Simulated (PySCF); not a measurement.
Worked example: chemical shift, span and skew from a shielding tensor

BCl2H3O2Si, SMILES Cl[SiH](B(O)O)Cl. Atoms are numbered in the order given.

```xyz
9

Si    -0.4013    -0.5100     0.2856
Cl    -0.8171     1.1330     1.5334
Cl    -1.6097    -0.3881    -1.4020
B      1.5544    -0.2661    -0.1991
O      2.2095     0.8588     0.1851
O      2.1842    -1.2248    -0.9167
H     -0.8069    -1.7297     1.0278
H      1.6527     1.4619     0.7002
H      3.1060    -0.9964    -1.1125
```

Coordinates come from a B3LYP-D3(BJ)/def2-SVP optimisation. The structure was generated by enumeration, and PubChem lists no compound with its InChIKey, so it may never have been made. One conformer was computed; it need not be the lowest.

GIAO shieldings from PBE/pcSseg-1 (PySCF), non-relativistic, no solvent. The symmetric part of the tensor of Si1 has the principal values 257.9, 325.0, 347.0 ppm. The same nucleus in TMS has σ = 335.4 ppm at this level (PySCF, at its B3LYP-D3(BJ)/def2-TZVP geometry). Without spin–orbit terms, shifts of atoms bonded to Cl or Br come out too high.

Question: Work out the isotropic shielding, the ²⁹Si shift against TMS, the span and the skew.

Answer: 
σ(iso) = (σ11 + σ22 + σ33)/3 = 310.0 ppm. δ = σ(ref) − σ(iso) = 335.4 − (310.0) = 25.4 ppm.
Span Ω = σ33 − σ11 = 89.1 ppm. Skew κ = 3(σ(iso) − σ22)/Ω = -0.51. Tumbling in solution averages the tensor to δ; in a static solid the shielding alone would spread this spin-1/2 line over Ω.
